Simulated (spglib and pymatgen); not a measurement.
Space group Fm-3m (No. 225); a = b = c = 8.6472 Å, α = β = γ = 90.00°

| atom | site | symmetry | x | y | z |
|---|---|---|---|---|---|
| Ba | 8c | -43m | 0.2500 | 0.2500 | 0.2500 |
| Sm | 4b | m-3m | 0.5000 | 0.5000 | 0.5000 |
| Ta | 4a | m-3m | 0.0000 | 0.0000 | 0.0000 |
| O | 24e | 4m.m | 0.0000 | 0.0000 | 0.2328 |

With the formal charges Ba +2, Sm +3, Ta +5, O -2, give the electrostatic site potentials and the Ewald energy per formula unit.

Ewald energy -344.84 eV per Ba2SmTaO6 (-33272 kJ/mol). Potentials: Ba (8c) -17.89 V, Sm (4b) -31.52 V, Ta (4a) -51.74 V, O (24e) 22.07 V (zero of potential: the cell average). This is the point-charge term alone, without repulsion, polarisation or covalency.

Structure: Materials Project mp-1214622, relaxed with DFT. By spglib and pymatgen, symprec 0.01 Å.
